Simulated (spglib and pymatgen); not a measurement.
## Cd₄Te₃Se: one structure

Cd4Te3Se: trigonal, a = 4.6227 Å, b = 4.6227 Å, c = 45.1253 Å, α = 90.00°, β = 90.00°, γ = 120.00°.

Problem. Give the spacings of the planes (-1 1 1) and (-2 3 -1) and the angle between them.

Solution. d(-1 1 1) = 3.988 Å, d(-2 3 -1) = 1.512 Å, angle between normals 20.3°; both lie in the zone [-4 -3 -1].

Problem. Compute d for (231) and (232) and their interplanar angle.

Solution. d(231) = 0.918 Å, d(232) = 0.918 Å, angle between normals 1.2°; both lie in the zone [3 -2 0].

Problem. Give the spacings of the planes (1 1 -1) and (-2 -1 3) and the angle between them.

Solution. d(1 1 -1) = 2.308 Å, d(-2 -1 3) = 1.506 Å, angle between normals 168.8°; both lie in the zone [2 -1 1].

The structure is the DFT-relaxed one (GGA, GGA+U or r2SCAN) of Materials Project entry mp-1226811. By spglib and pymatgen, symprec 0.01 Å.
